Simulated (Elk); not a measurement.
**How the k mesh moves the magnetism of LiMnSe2**

Wanted: the cheapest choice of the k mesh that holds the magnetic results of LiMnSe2.

Main program and level: Elk 11.2.3 (patched build); revPBE with U = 4.90 eV, J = 0.90 eV on Mn d; all-electron APW+lo, Dirac cores, scalar-relativistic bands.

### Step 1. Starting point

The structure is trigonal, space group P3m1 (No. 156). The conventional cell has a = 3.993 Å, b = 3.993 Å, c = 6.571 Å, α = 90.00°, β = 90.00°, γ = 120.00°. Nearest to Li lie 6 Se at 2.56 to 3.16 Å. Mn has 4 Se at 2.31 to 2.51 Å nearest. Se has 1 Mn at 2.31 Å and 3 Li at 2.56 Å nearest. Nearest to Se lie 3 Mn at 2.51 Å and 3 Li at 3.16 Å. Farther neighbours and most contacts between anions are not listed.

The cell comes from a database of computed structures and need not be the stable phase.

### Step 2. Rung 1 (mesh 2×2×1), start ferro +

The ladder starts at a coarse mesh; cost grows with the number of points.

The last three numbers of an atom's line are a seed field in its sphere. It points against the wanted moment and shrinks by the factor reducebf each loop.

elk.in

```
tasks
  0

xctype
  21

rgkmax
  7.0

nempty
  14

swidth
  0.001

reducebf
  0.6

epsengy
  1e-05

maxscl
  100

lmaxi
  2

spinpol
  .true.

sppath
  './'

avec
  7.54647404371 0.00000000000 0.00000000000
  -3.77323702185 6.53543823079 0.00000000000
  0.00000000000 0.00000000000 12.41775130261

atoms
  3
  'Li.in'
  1
  0.0000000000 0.0000000000 0.8227000000   0.000000 0.000000 0.000000
  'Mn.in'
  1
  0.3333333300 0.6666666700 0.3416460000   0.000000 0.000000 -0.450000
  'Se.in'
  2
  0.3333333300 0.6666666700 0.9905950000   0.000000 0.000000 0.000000
  0.6666666700 0.3333333300 0.4932590000   0.000000 0.000000 0.000000

ngridk
  2 2 1

dft+u
  1 1
  2 2 0.180072 0.033074
```

Started as:

```
$ OMP_NUM_THREADS=2 elk
```

Numbers of over 12 decimals in the logs are rounded to 6 here.

The log of the run:

```text
Warning(gndstate): core states of species 3 leak from the muffin-tin :   0.2907803982E-03
Warning(gndstate): forces or DFT+U at lmaxo under 8 : 6
  [figures from our tests cut]: type lmaxo 8 and lmaxapw 10

--- INFO.OUT ---
┌─────────────────────────┐
│ Elk code version 11.2.3 │
└─────────────────────────┘

All units are atomic (Hartree, Bohr, etc.)

┌─────────────────────────────────────────────────┐
│ Ground-state run starting from atomic densities │
└─────────────────────────────────────────────────┘

Lattice vectors :
   7.546474044       0.000000000       0.000000000
  -3.773237022       6.535438231       0.000000000
   0.000000000       0.000000000       12.41775130

Species : 1 (Li)
 parameters loaded from : Li.in
 name : lithium
 nuclear charge    :   -3.000000000
 electronic charge :    3.000000000
 atomic mass :    12652.66898
 muffin-tin radius :    1.800000000
 number of radial points in muffin-tin :    593
 inner part over the whole radius :   0.9806707936E-02
 number on inner part of muffin-tin    :    401
 approximate nuclear radius :   0.4000070961E-04
 number of mesh points to nuclear radius :    148
 atomic positions (lattice), magnetic fields (Cartesian) :
  1 :   0.00000000  0.00000000  0.00000000    0.00000000  0.00000000  0.00000000

Species : 2 (Mn)
 parameters loaded from : Mn.in
 name : manganese
 nuclear charge    :   -25.00000000
 electronic charge :    25.00000000
 atomic mass :    100145.9370
 muffin-tin radius :    2.154632006
 number of radial points in muffin-tin :    993
 inner part over the whole radius :   0.9959754187E-02
 number on inner part of muffin-tin    :    698
 approximate nuclear radius :   0.7074591925E-04
 number of mesh points to nuclear radius :    332
 atomic positions (lattice), magnetic fields (Cartesian) :
  1 :   0.33333333  0.66666667  0.51894600    0.00000000  0.00000000 -0.45000000

Species : 3 (Se)
 parameters loaded from : Se.in
 name : selenium
 nuclear charge    :   -34.00000000
 electronic charge :    34.00000000
 atomic mass :    143935.2749
 muffin-tin radius :    2.154632006
 number of radial points in muffin-tin :    993
 inner part over the whole radius :   0.9975885095E-02
 number on inner part of muffin-tin    :    701
 approximate nuclear radius :   0.7785908700E-04
 number of mesh points to nuclear radius :    345
 atomic positions (lattice), magnetic fields (Cartesian) :
  1 :   0.33333333  0.66666667  0.16789500    0.00000000  0.00000000  0.00000000
  2 :   0.66666667  0.33333333  0.67055900    0.00000000  0.00000000  0.00000000

Total number of atoms per unit cell :    4
Total muffin-tin volume :    150.1272609
 ratio of muffin-tin to unit cell volume :   0.2451307569

Spin treatment :
 spin-polarised
 global magnetic field (Cartesian) :    0.000000000       0.000000000       0.000000000
 collinear magnetisation in z-direction

Number of Bravais lattice symmetries :   24
Number of crystal symmetries         :    6
Crystal has no inversion symmetry
Complex Hermitian eigensolver will be used

k-point grid :      2     2     1
k-point offset :    0.000000000       0.000000000       0.000000000
k-point set is reduced with full crystal symmetry group
Total number of k-points :        2

Muffin-tin radius times maximum |G+k| :    7.000000000
 using average radius
Maximum |G+k| for APW functions       :    3.388232371
Maximum (1/2)|G+k|²                   :    5.740059299
Maximum |G| for potential and density :    12.00000000
Constant for pseudocharge density :    6
 order of it for each species :   13  13  13
 order of it for pair densities of each species (exact exchange by exxq0 0: 13) :    6  11  11
Radial integration step length :    1

G-vector grid sizes :     30    30    48
Number of G-vectors :    17885

Maximum angular momentum used for
 APW functions            :    8
 outer part of muffin-tin :    6
 inner part of muffin-tin :    2

Number of empty states         :     56
Total number of valence states :    164
Total number of core states    :     46

Third-order local-orbitals added for an l without core states : T
Total number of local-orbitals :     72

Exchange-correlation functional :     21     0     0
 Revised PBE, Zhang-Yang, Phys. Rev. Lett. 80, 890 (1998)
 gradient requirement :    1
 generalised gradient approximation (GGA)

DFT+U calculation
 fully localised limit (FLL)
 see Phys. Rev. B 52, R5467 (1995)
 species : 2 (Mn), l = 2, U =   0.18007200, J =   0.03307400

Smearing type :    3
 Fermi-Dirac
Smearing width :   0.1000000000E-02
Effective electronic temperature (K) :    315.7750248

Mixing type :    3
 Broyden mixing, J. Phys. A: Math. Gen. 17, L317 (1984)

Kohn-Sham potential initialised from atomic data

┌──────────────────────────────┐
│ Self-consistent loop started │
└──────────────────────────────┘

┌─────────────────┐
│ Loop number : 1 │
└─────────────────┘

Energies :
 Fermi                       :     0.52728960187913E-01
 sum of occupied eigenvalues :     -3505.6919768948
 electron kinetic            :      6157.4376560666
 core electron kinetic       :      5615.2523287502
 Coulomb                     :     -11954.521677235
 Coulomb potential           :     -9356.6336709327
 nuclear-nuclear             :     -672.51538487933
 electron-nuclear            :     -13218.869639610
 Hartree                     :      1936.8633472537
 Madelung                    :     -7276.2048417691
 xc potential                :     -306.32259143435
 xc effective B-field        :    -0.242562
 external B-field            :      0.000000
 exchange                    :     -226.26682006281
 correlation                 :     -4.518547
 DFT+U                       :     0.249459
 electron entropic           :    -0.47966013598151E-03
 total energy                :     -6027.6204090065
 (external B-field energy excluded from total)

Density of states at Fermi energy :    166.9726026
 (states/Hartree/unit cell)

Estimated indirect band gap :   0.8811882319E-02
 from k-point 2 to k-point 2
Estimated direct band gap   :   0.8811882319E-02
 at k-point 2

Charges :
 core                        :    46.00000000
 valence                     :    50.00000000
 interstitial                :    7.196290253
 muffin-tins (core leakage)
  species : 1 (Li)
   atom 1                    :    2.113569194     (   0.000000000    )
  species : 2 (Mn)
   atom 1                    :    23.10308856     ( -0.2184384229E-06)
  species : 3 (Se)
   atom 1                    :    32.00030038     (  0.2908556302E-03)
   atom 2                    :    31.58675162     (  0.2913251448E-03)
 total in muffin-tins        :    88.80370975
 total calculated charge     :    95.99920355
 total charge                :    96.00000000
 error                       :   0.7964487707E-03

Moments :
 interstitial                :   0.5157769989
 muffin-tins
  species : 1 (Li)
   atom 1                    :   0.8328206202E-02
  species : 2 (Mn)
   atom 1                    :    3.401336920
  species : 3 (Se)
   atom 1                    :   0.6256021636E-01
   atom 2                    :   0.1165485104E-01
 total in muffin-tins        :    3.483880194
 total moment                :    3.999657193

[... earlier loops left out ...]

┌──────────────────┐
│ Loop number : 29 │
└──────────────────┘

Energies :
 Fermi                       :     0.127122
 sum of occupied eigenvalues :     -3496.8895675059
 electron kinetic            :      6157.8556849403
 core electron kinetic       :      5614.7446774635
 Coulomb                     :     -11954.377992071
 Coulomb potential           :     -9355.0545274705
 nuclear-nuclear             :     -672.51538487933
 electron-nuclear            :     -13220.077213755
 Hartree                     :      1938.2146065632
 Madelung                    :     -7276.8507283355
 xc potential                :     -299.32564601347
 xc effective B-field        :    -0.365079
 external B-field            :      0.000000
 exchange                    :     -226.36681378580
 correlation                 :     -4.511377
 DFT+U                       :     0.287490
 electron entropic           :    -0.47739576300553E-03
 total energy                :     -6027.1134858639
 (external B-field energy excluded from total)

Density of states at Fermi energy :    166.6671646
 (states/Hartree/unit cell)

Estimated indirect band gap :   0.1783321015E-01
 from k-point 2 to k-point 1
Estimated direct band gap   :   0.3059555084E-01
 at k-point 1

Charges :
 core                        :    46.00000000
 valence                     :    50.00000000
 interstitial                :    7.152140460
 muffin-tins (core leakage)
  species : 1 (Li)
   atom 1                    :    2.110813716     (   0.000000000    )
  species : 2 (Mn)
   atom 1                    :    23.11701609     ( -0.2184380943E-06)
  species : 3 (Se)
   atom 1                    :    31.80459557     (  0.2907803982E-03)
   atom 2                    :    31.81543417     (  0.2906564321E-03)
 total in muffin-tins        :    88.84785954
 total calculated charge     :    95.99928128
 total charge                :    96.00000000
 error                       :   0.7187246853E-03

Moments :
 interstitial                :   0.2554728557
 muffin-tins
  species : 1 (Li)
   atom 1                    :  -0.1513247861E-02
  species : 2 (Mn)
   atom 1                    :    4.164478373
  species : 3 (Se)
   atom 1                    :  -0.2974874438
   atom 2                    :  -0.1208996426
 total in muffin-tins        :    3.744578039
 total moment                :    4.000050894

┌──────────────────────────────┐
│ Self-consistent loop stopped │
└──────────────────────────────┘

Warning : core states of species 3 leak from the muffin-tin :   0.2907803982E-03

Warning : forces or DFT+U at lmaxo under 8 : 6

Wrote STATE.OUT
```

The job ended after 31 s (2 threads of Arm Neoverse V2, shared host; peak memory 0.17 GiB; 57 s of CPU time).

Spin moment in the muffin-tin sphere by atom:

| atom | spin moment in the muffin-tin sphere (μB) |
| --- | --- |
| Li1 | 0.00 |
| Mn2 | 4.16 |
| Se3 | -0.30 |
| Se4 | -0.12 |

Read from the output:

| Item | Value |
| --- | --- |
| magnetization | 4.000 μB |
| final state | ferromagnetic |

After 29 cycles the largest moment stands at 4.16 μB.

### Step 3. Rung 2 (mesh 4×4×2), start ferro +

Changes to elk.in since step 2:

```diff
@@ -52,3 +52,3 @@
 ngridk
-  2 2 1
+  4 4 2
```

Started as:

```
$ OMP_NUM_THREADS=2 elk
```

The log of the run:

```text
Warning(gndstate): core states of species 3 leak from the muffin-tin :   0.2904363171E-03
Warning(gndstate): forces or DFT+U at lmaxo under 8 : 6
  [figures from our tests cut]: type lmaxo 8 and lmaxapw 10

--- INFO.OUT ---
┌─────────────────────────┐
│ Elk code version 11.2.3 │
└─────────────────────────┘

All units are atomic (Hartree, Bohr, etc.)

┌─────────────────────────────────────────────────┐
│ Ground-state run starting from atomic densities │
└─────────────────────────────────────────────────┘

Lattice vectors :
   7.546474044       0.000000000       0.000000000
  -3.773237022       6.535438231       0.000000000
   0.000000000       0.000000000       12.41775130

Species : 1 (Li)
 muffin-tin radius :    1.800000000
 atomic positions (lattice), magnetic fields (Cartesian) :
  1 :   0.00000000  0.00000000  0.00000000    0.00000000  0.00000000  0.00000000

Species : 2 (Mn)
 muffin-tin radius :    2.154632006
 atomic positions (lattice), magnetic fields (Cartesian) :
  1 :   0.33333333  0.66666667  0.51894600    0.00000000  0.00000000 -0.45000000

Species : 3 (Se)
 muffin-tin radius :    2.154632006
 atomic positions (lattice), magnetic fields (Cartesian) :
  1 :   0.33333333  0.66666667  0.16789500    0.00000000  0.00000000  0.00000000
  2 :   0.66666667  0.33333333  0.67055900    0.00000000  0.00000000  0.00000000

Total number of atoms per unit cell :    4
Total muffin-tin volume :    150.1272609
 ratio of muffin-tin to unit cell volume :   0.2451307569

Spin treatment :
 spin-polarised
 global magnetic field (Cartesian) :    0.000000000       0.000000000       0.000000000
 collinear magnetisation in z-direction

Number of Bravais lattice symmetries :   24
Number of crystal symmetries         :    6
[...]
Hartree                     :      1937.9157672030
 Madelung                    :     -7276.7077757406
 xc potential                :     -299.30635721367
 xc effective B-field        :    -0.373582
 external B-field            :      0.000000
 exchange                    :     -226.35667051523
 correlation                 :     -4.511954
 DFT+U                       :     0.289996
 electron entropic           :    -0.18711207505533E-03
 total energy                :     -6027.1228163213
 (external B-field energy excluded from total)

Density of states at Fermi energy :    61.31811714
 (states/Hartree/unit cell)

Estimated indirect band gap :   0.2483336503E-02
 from k-point 10 to k-point 1
Estimated direct band gap   :   0.7776797082E-02
 at k-point 1

Charges :
 core                        :    46.00000000
 valence                     :    50.00000000
 interstitial                :    7.184448783
 muffin-tins (core leakage)
  species : 1 (Li)
   atom 1                    :    2.114674371     (   0.000000000    )
  species : 2 (Mn)
   atom 1                    :    23.11192941     ( -0.2184380055E-06)
  species : 3 (Se)
   atom 1                    :    31.78740465     (  0.2903929842E-03)
   atom 2                    :    31.80154279     (  0.2904363171E-03)
 total in muffin-tins        :    88.81555122
 total calculated charge     :    95.99927674
 total charge                :    96.00000000
 error                       :   0.7232618622E-03

Moments :
 interstitial                :   0.2203978457
 muffin-tins
  species : 1 (Li)
   atom 1                    :   0.3967259994E-03
  species : 2 (Mn)
   atom 1                    :    4.218246177
  species : 3 (Se)
   atom 1                    :  -0.2905925267
   atom 2                    :  -0.1479969146
 total in muffin-tins        :    3.780053462
 total moment                :    4.000451308

┌──────────────────────────────┐
│ Self-consistent loop stopped │
└──────────────────────────────┘

Warning : core states of species 3 leak from the muffin-tin :   0.2904363171E-03

Warning : forces or DFT+U at lmaxo under 8 : 6

Wrote STATE.OUT
```

Wall time 1.7 min (2 threads); peak memory 0.18 GiB; 3.4 min of CPU time.

Spin moment in the muffin-tin sphere by atom:

| atom | spin moment in the muffin-tin sphere (μB) |
| --- | --- |
| Li1 | 0.00 |
| Mn2 | 4.22 |
| Se3 | -0.29 |
| Se4 | -0.15 |

This step gave:

- magnetization: 4.000 μB
- final state: ferromagnetic

The largest moment moves by +0.05 μB from rung 1, at 3.6 times its CPU time.

### Step 4. Rung 3 (mesh 4×4×2), start ferro +

elk.in is that of step 3.

Started as:

```
$ OMP_NUM_THREADS=2 elk
```

The log of the run:

```text
Warning(gndstate): core states of species 3 leak from the muffin-tin :   0.2904363171E-03
Warning(gndstate): forces or DFT+U at lmaxo under 8 : 6
  [figures from our tests cut]: type lmaxo 8 and lmaxapw 10

--- INFO.OUT ---
┌─────────────────────────┐
│ Elk code version 11.2.3 │
└─────────────────────────┘

All units are atomic (Hartree, Bohr, etc.)

┌─────────────────────────────────────────────────┐
│ Ground-state run starting from atomic densities │
└─────────────────────────────────────────────────┘

Lattice vectors :
[...]
Moments :
 interstitial                :   0.2203978457
 muffin-tins
  species : 1 (Li)
   atom 1                    :   0.3967259994E-03
  species : 2 (Mn)
   atom 1                    :    4.218246177
  species : 3 (Se)
   atom 1                    :  -0.2905925267
   atom 2                    :  -0.1479969146
 total in muffin-tins        :    3.780053462
 total moment                :    4.000451308

┌──────────────────────────────┐
│ Self-consistent loop stopped │
└──────────────────────────────┘

Warning : core states of species 3 leak from the muffin-tin :   0.2904363171E-03

Warning : forces or DFT+U at lmaxo under 8 : 6

Wrote STATE.OUT

[key lines of the parts left out:]
total energy                :     -6027.1228163213
```

It took 1.7 min on 2 threads; peak memory 0.18 GiB.

Read from the output:

```
magnetization  : 4.000 μB
final state    : ferromagnetic
largest moment : 4.218 μB
```

The largest moment is that of rung 2, at 0.99 times its CPU time.

### Step 5. Rung 4 (mesh 6×6×6), start ferro +

Changes to elk.in since step 4:

```diff
@@ -52,3 +52,3 @@
 ngridk
-  4 4 2
+  6 6 6
```

Started as:

```
$ OMP_NUM_THREADS=2 elk
```

The log of the run:

```text
Warning(gndstate): core states of species 3 leak from the muffin-tin :   0.2904888906E-03
Warning(gndstate): forces or DFT+U at lmaxo under 8 : 6
  [figures from our tests cut]: type lmaxo 8 and lmaxapw 10

--- INFO.OUT ---
┌─────────────────────────┐
│ Elk code version 11.2.3 │
└─────────────────────────┘

All units are atomic (Hartree, Bohr, etc.)

┌─────────────────────────────────────────────────┐
│ Ground-state run starting from atomic densities │
└─────────────────────────────────────────────────┘

Lattice vectors :
[...]
Moments :
 interstitial                :   0.2139308119
 muffin-tins
  species : 1 (Li)
   atom 1                    :  -0.8420238422E-03
  species : 2 (Mn)
   atom 1                    :    4.213986532
  species : 3 (Se)
   atom 1                    :  -0.2865526722
   atom 2                    :  -0.1404524417
 total in muffin-tins        :    3.786139395
 total moment                :    4.000070207

┌──────────────────────────────┐
│ Self-consistent loop stopped │
└──────────────────────────────┘

Warning : core states of species 3 leak from the muffin-tin :   0.2904888906E-03

Warning : forces or DFT+U at lmaxo under 8 : 6

Wrote STATE.OUT

[key lines of the parts left out:]
total energy                :     -6027.1212628400
```

Wall time 12 min (2 threads); peak memory 0.31 GiB; 24 min of CPU time.

This step gave:

- magnetization: 4.000 μB
- final state: ferromagnetic
- largest moment: 4.214 μB

The largest moment is that of rung 3, at 7.2 times its CPU time.

### Step 6. Rung 5 (mesh 8×8×4), start ferro +

Changes to elk.in since step 5:

```diff
@@ -52,3 +52,3 @@
 ngridk
-  6 6 6
+  8 8 4
```

Started as:

```
$ OMP_NUM_THREADS=2 elk
```

The log of the run:

```text
Warning(gndstate): core states of species 3 leak from the muffin-tin :   0.2904964274E-03
Warning(gndstate): forces or DFT+U at lmaxo under 8 : 6
  [figures from our tests cut]: type lmaxo 8 and lmaxapw 10

--- INFO.OUT ---
┌─────────────────────────┐
│ Elk code version 11.2.3 │
└─────────────────────────┘

All units are atomic (Hartree, Bohr, etc.)

┌─────────────────────────────────────────────────┐
│ Ground-state run starting from atomic densities │
└─────────────────────────────────────────────────┘

Lattice vectors :
[...]
Moments :
 interstitial                :   0.2131143181
 muffin-tins
  species : 1 (Li)
   atom 1                    :  -0.1059938217E-02
  species : 2 (Mn)
   atom 1                    :    4.213498504
  species : 3 (Se)
   atom 1                    :  -0.2875526584
   atom 2                    :  -0.1379661796
 total in muffin-tins        :    3.786919728
 total moment                :    4.000034046

┌──────────────────────────────┐
│ Self-consistent loop stopped │
└──────────────────────────────┘

Warning : core states of species 3 leak from the muffin-tin :   0.2904964274E-03

Warning : forces or DFT+U at lmaxo under 8 : 6

Wrote STATE.OUT

[key lines of the parts left out:]
total energy                :     -6027.1212894750
```

Run time: 12 min. Hardware: 2 threads; peak memory 0.32 GiB.

Read from the output:

```yaml
magnetization: 4.000 μB
final_state: ferromagnetic
largest_moment: 4.213 μB
```

The largest moment is that of rung 4, at 0.99 times its CPU time.

[end of part 1 of 2]

[Logs and program files are shortened in this print: banners, set-up blocks, solver, clock and traceback lines can be left out without a mark of their own.]

[Logs are printed without paths, hosts, clocks, repeated set-up lines and the standing remarks that a program may print on its own settings, such as how far it seeks lower states.]

[Hosts, paths, dates, database ids (printed as entryN), source tags and the programs' standing remarks are cut or masked in the printed files.]

[Where a cell is said to come from a database of computed structures, the database is the Materials Project.]
